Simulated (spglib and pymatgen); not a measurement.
```cif
data_Au2Zn6
_chemical_formula_sum 'Zn6 Au2'
_space_group_name_H-M_alt 'P63/mmc'
_space_group_IT_number 194
_space_group_name_Hall '-P 6c 2c'
_cell_length_a 5.46429
_cell_length_b 5.46429
_cell_length_c 4.60341
_cell_angle_alpha 90.000
_cell_angle_beta 90.000
_cell_angle_gamma 120.000
loop_
_atom_site_label
_atom_site_type_symbol
_atom_site_symmetry_multiplicity
_atom_site_Wyckoff_symbol
_atom_site_fract_x
_atom_site_fract_y
_atom_site_fract_z
_atom_site_occupancy
Zn1 Zn 6 h 0.16508 0.33016 0.25000 1
Au1 Au 2 d 0.66667 0.33333 0.25000 1
```

Problem. Which lines does a powder of this crystal give with Cu Kα1 radiation (λ = 1.54056 Å)?

Solution. Simulated powder pattern, Cu Kα1, λ = 1.54056 Å (kinematic, ideal powder, no thermal factors, no anomalous dispersion; the 30 strongest lines at most, above 1 %, up to 2θ = 90°):

```tsv
2θ (°)	d (Å)	I/Imax (%)	hkl
18.74	4.732	11	(1 0 -1 0)
27.00	3.300	33	(1 0 -1 1)
32.75	2.732	13	(1 1 -2 0)
38.00	2.366	24	(2 0 -2 0)
39.10	2.302	29	(0002)
42.94	2.104	100	(2 0 -2 1)
43.70	2.070	2.8	(1 0 -1 2)
51.02	1.789	2.3	(2 1 -3 0)
51.90	1.760	7.6	(1 1 -2 2)
55.04	1.667	9.2	(2 1 -3 1)
55.66	1.650	15	(2 0 -2 2)
58.46	1.577	2.7	(3 0 -3 0)
63.70	1.460	3.3	(1 0 -1 3)
66.10	1.412	2.2	(2 1 -3 2)
68.65	1.366	16	(2 2 -4 0)
72.60	1.301	3.0	(3 0 -3 2)
73.50	1.287	20	(2 0 -2 3)
75.22	1.262	4.2	(3 1 -4 1)
81.25	1.183	2.5	(4 0 -4 0)
81.94	1.175	20	(2 2 -4 2)
82.81	1.165	3.2	(2 1 -3 3)
84.03	1.151	3.1	(0004)
84.48	1.146	14	(4 0 -4 1)
```

Coordinates from mp-1188000 of the Materials Project (computed, not measured). (spglib and pymatgen; tolerance 0.01 Å.)
